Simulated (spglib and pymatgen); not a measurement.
## YAlFe in Imma

Space group Imma (No. 74); a = 5.3454 Å, b = 5.5053 Å, c = 7.4447 Å, α = β = γ = 90.00°

```csv
atom,site,symmetry,x,y,z
Y,4e,mm2,0.0000,0.7500,0.1147
Al,4b,2/m..,0.0000,0.0000,0.5000
Fe,4c,.2/m.,0.2500,0.2500,0.2500
```

In the conventional cell, repeated periodically, the Fe atom at (0.2500, 0.2500, 0.2500) of the first cell is removed; no atom relaxes.

What space group results, and how do the sites split?

Monoclinic, point group 2/m (order 4, from 8), Pearson symbol mP11. Geometry alone; nothing is said of energy. Sites in one of the equivalent settings:

Space group P2/m (No. 10); a = 5.345 Å, b = 5.505 Å, c = 7.445 Å, α = β = γ = 90.00°

```tsv
atom	site	symmetry	x	y	z
Y	2n	m	0.2500	0.5000	0.1353
Y	2m	m	0.2500	0.0000	0.3647
Al	4o	1	0.2500	0.2500	0.7500
Fe	1d	2/m	0.5000	0.0000	0.0000
Fe	1h	2/m	0.5000	0.5000	0.5000
Fe	1f	2/m	0.0000	0.5000	0.5000
```

The structure is the DFT-relaxed one (GGA, GGA+U or r2SCAN) of Materials Project entry mp-1215937. By spglib and pymatgen, symprec 0.01 Å.
